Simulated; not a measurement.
# Depolarisation of Na on Cu(110): the Topping model put to the test

In Topping's model the dipole per adsorbate falls as μ = μ₀/(1 + 9αn^(3/2)), with n the density and α a polarisability, so 1/μ is a straight line in n^(3/2).

Set-up. Plane waves with PAW datasets (the program's set soft_2), PBE; 4 layers at the tabulated experimental lattice constant with the lower two held, adsorbates relaxed from the hollow site, dipole correction. μ is the change of the cell's dipole per adsorbate, positive end outwards.

| run | n^(3/2) (nm⁻³) | 1/μ (1/D) |
| --- | --- | --- |
| 0.111 ML | 1.32 | 0.392 |
| 0.25 ML | 4.47 | ? |
| 1 ML | 35.75 | 2.833 |

Q: Estimate the withheld value from the rows shown.

Two rows fix a line: slope = (2.833 − 0.392) / (35.75 − 1.32) = 0.07090, intercept 0.29837. The intercept gives μ₀ = 1/0.2984 = 3.35 D, and slope over intercept 9α = 0.238 nm³, or α = 26 Å³, an effective value that holds the metal's image. At 4.47 it gives 0.07090 × 4.47 + 0.29837 = 0.615 1/D. Rounding of the rows alone allows about ±0.001 1/D there; two rows can't show whether the line holds.

The run itself gives 0.509 1/D: a miss of −0.106 1/D, or 20.8 % of the value. In dipoles that is 1.63 D predicted against 1.97 D found. A miss this large means that the model doesn't hold over this range, and μ₀ and α above are fit values without physical meaning.

**Limits.** Heights and bonding change with coverage, which the model leaves out; its factor is about 9 for square and hexagonal arrays and differs for rectangular ones and rows; and slabs this thin add errors of their own. Other coverages were run too and are left out of this fit, which takes cells with one adsorbate each. The test is put only to electropositive adsorbates whose dipole falls by a fifth or more between the two rows shown.

Wall times in the study that this comes from, which may hold more runs than are used here (PBE, cutoff 420 eV), all on 4 threads of Arm Neoverse N1, shared host:

| run | formula | atoms | k-mesh | wall time |
| --- | --- | --- | --- | --- |
| relaxation of atoms | Cu | 4 | 12×12×1 | 61 s |
| relaxation of atoms | NaCu36 | 37 | 4×4×1 | 48 min |
| relaxation of atoms and DOS | NaCu16 | 17 | 6×6×1 | 14 min |
| relaxation of atoms and DOS | NaCu8 | 18 | 6×6×1 | 12 min |
| relaxation of atoms | NaCu4 | 5 | 12×12×1 | 98 s |
